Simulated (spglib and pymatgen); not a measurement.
## Cu(AsO2)2 structure problem

Given:

```cif
data_As8Cu4O16
_chemical_formula_sum 'Cu4 As8 O16'
_space_group_name_H-M_alt 'P 1'
_space_group_IT_number 1
_cell_length_a 8.88918
_cell_length_b 8.88918
_cell_length_c 5.64086
_cell_angle_alpha 90.000
_cell_angle_beta 90.000
_cell_angle_gamma 90.000
loop_
_space_group_symop_operation_xyz
  'x, y, z'
loop_
_atom_site_label
_atom_site_type_symbol
_atom_site_fract_x
_atom_site_fract_y
_atom_site_fract_z
_atom_site_occupancy
Cu1 Cu 0.50000 0.00000 0.25000 1
Cu2 Cu 0.50000 0.00000 0.75000 1
Cu3 Cu 0.00000 0.50000 0.75000 1
Cu4 Cu 0.00000 0.50000 0.25000 1
As1 As 0.84261 0.79240 0.00000 1
As2 As 0.15739 0.20760 0.00000 1
As3 As 0.20760 0.84261 0.50000 1
As4 As 0.79240 0.15739 0.50000 1
As5 As 0.34261 0.70760 0.00000 1
As6 As 0.65739 0.29240 0.00000 1
As7 As 0.70760 0.65739 0.50000 1
As8 As 0.29240 0.34261 0.50000 1
O1 O 0.40760 0.87840 0.50000 1
O2 O 0.59240 0.12160 0.50000 1
O3 O 0.12160 0.40760 0.00000 1
O4 O 0.87840 0.59240 0.00000 1
O5 O 0.90760 0.62160 0.50000 1
O6 O 0.09240 0.37840 0.50000 1
O7 O 0.62160 0.09240 0.00000 1
O8 O 0.37840 0.90760 0.00000 1
O9 O 0.20752 0.70752 0.75000 1
O10 O 0.79248 0.29248 0.25000 1
O11 O 0.29248 0.20752 0.25000 1
O12 O 0.70752 0.79248 0.75000 1
O13 O 0.79248 0.29248 0.75000 1
O14 O 0.20752 0.70752 0.25000 1
O15 O 0.70752 0.79248 0.25000 1
O16 O 0.29248 0.20752 0.75000 1
```

**Question.** Reduce this cell to its standard setting and name the space group.

**Answer.** Tetragonal, point group 4/mmm, Pearson symbol tP28; the primitive cell holds 28 atoms. Sites, in one of the equivalent choices of origin:

Space group P4₂/mbc (No. 135); a = 8.889 Å, b = 8.889 Å, c = 5.641 Å, α = 90.00°, β = 90.00°, γ = 90.00°

```tsv
atom	site	symmetry	x	y	z
Cu	4d	2.22	0.0000	0.5000	0.2500
As	8h	m..	0.1574	0.2076	0.0000
O	8h	m..	0.1216	0.4076	0.0000
O	8g	..2	0.2925	0.2075	0.2500
```

Coordinates from mp-22271 of the Materials Project (computed, not measured). By spglib and pymatgen, symprec 0.01 Å.
